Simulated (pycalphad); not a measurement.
All values are pycalphad results on the COST 507 light-alloy database (1999) (1 atm), not direct measurements. These are 1990s assessments: newer ones move some temperatures and phases. Diffusion is slow at the low end, where real alloys seldom reach equilibrium.

## Al-27.9Cr (at.%): equilibrium cooling sequence

```
T (°C)       phases above       phases below
------  -----------------  -----------------
1259.3             liquid  AL8CR5_H + liquid
1170.0  AL8CR5_H + liquid  AL9CR4_H + liquid
1059.9  AL9CR4_H + liquid  AL9CR4_L + liquid
1024.9  AL9CR4_L + liquid   AL4CR + AL9CR4_L
```

Changes were sought between steps of 75 K, so a narrower field can be missed.

Database names, with the compositions (at.%) that they take in these runs: AL8CR5_H: Al 62 Cr 38; AL9CR4_H: Al 69 Cr 31; AL9CR4_L: Al 69 Cr 31; AL4CR: Al 80 Cr 20.
